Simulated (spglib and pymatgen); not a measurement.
**Sr2YTlCu2O7 in P4/mmm**

Space group P4/mmm (No. 123); a = 3.8252 Å, b = 3.8252 Å, c = 12.1898 Å, α = 90.00°, β = 90.00°, γ = 90.00°

```csv
atom,site,symmetry,x,y,z
Sr,2h,4mm,0.5000,0.5000,0.2062
Y,1d,4/mmm,0.5000,0.5000,0.5000
Tl,1a,4/mmm,0.0000,0.0000,0.0000
Cu,2g,4mm,0.0000,0.0000,0.3618
O,4i,2mm.,0.0000,0.5000,0.3801
O,2g,4mm,0.0000,0.0000,0.1740
O,1c,4/mmm,0.5000,0.5000,0.0000
```

Q: What layers does a cut along (110) meet, and what is the surface unit cell?

A: Surface mesh 5.410 Å × 12.190 Å, angle 90.0°, area 65.94 Å². The stacking repeats (up to a lateral shift) every 2.705 Å. Layers (atoms within 0.1 Å grouped), per mesh:

```
layer  height (Å)            atoms  formal charge  gap to next (Å)
-----  ----------  ---------------  -------------  ---------------
1            0.00               O4             -8             1.35
2            1.35  Cu2 O3 Sr2 Tl Y             +8             1.35
```

With formal charges Sr +2, Y +3, Tl +3, Cu +2, O -2: every repeat unit of whole layers carries a dipole, Tasker type III (polar); the ideal cut needs charge compensation.

The structure is the DFT-relaxed one (GGA, GGA+U or r2SCAN) of Materials Project entry mp-9117. By spglib and pymatgen, symprec 0.01 Å.
